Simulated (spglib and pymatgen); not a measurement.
Space group Cmce (No. 64); a = 5.803 Å, b = 11.386 Å, c = 7.748 Å, α = β = γ = 90.00°

```csv
atom,site,symmetry,x,y,z
Ba,8f,m..,0.0000,0.1576,0.4404
Mn,8f,m..,0.0000,0.4504,0.3655
N,8f,m..,0.0000,0.1099,0.0849
N,8e,.2.,0.2500,0.4137,0.2500
```

Question: List the strongest reflections for Cu Kα radiation (λ = 1.54184 Å).

Answer: Simulated powder pattern, Cu Kα, λ = 1.54184 Å (kinematic, ideal powder, no thermal factors, no anomalous dispersion; the 30 strongest lines at most, above 1 %, up to 2θ = 90°):

| 2θ (°) | d (Å) | I/Imax (%) | hkl |
|---|---|---|---|
| 20.65 | 4.301 | 5.7 | (111) |
| 22.96 | 3.874 | 18 | (002) |
| 27.86 | 3.203 | 8.2 | (022) |
| 28.80 | 3.100 | 43 | (112) |
| 30.41 | 2.939 | 100 | (131) |
| 30.81 | 2.902 | 46 | (200) |
| 31.43 | 2.846 | 10 | (040) |
| 33.54 | 2.672 | 14 | (041) |
| 36.58 | 2.456 | 8.0 | (132) |
| 38.27 | 2.352 | 19 | (023) |
| 38.77 | 2.322 | 16 | (202) |
| 38.98 | 2.311 | 15 | (113) |
| 39.28 | 2.294 | 5.8 | (042) |
| 44.59 | 2.032 | 5.4 | (240) |
| 46.19 | 1.966 | 6.4 | (241) |
| 47.54 | 1.913 | 8.0 | (043) |
| 49.91 | 1.827 | 11 | (223) |
| 50.30 | 1.814 | 13 | (114) |
| 50.73 | 1.799 | 7.9 | (242) |
| 53.56 | 1.711 | 7.7 | (312) |
| 54.55 | 1.682 | 19 | (331) |
| 57.73 | 1.597 | 12 | (243) |
| 60.29 | 1.535 | 10 | (171) |
| 62.07 | 1.495 | 6.5 | (025) |
| 64.14 | 1.452 | 6.9 | (172) |
| 64.20 | 1.451 | 6.4 | (400) |
| 65.25 | 1.430 | 11 | (154) |
| 70.90 | 1.329 | 11 | (225) |
| 82.16 | 1.173 | 5.9 | (354) |
| 88.70 | 1.103 | 5.7 | (156) |

The structure is the DFT-relaxed one (GGA, GGA+U or r2SCAN) of Materials Project entry mp-1029775. Worked out with spglib and pymatgen to 0.01 Å.
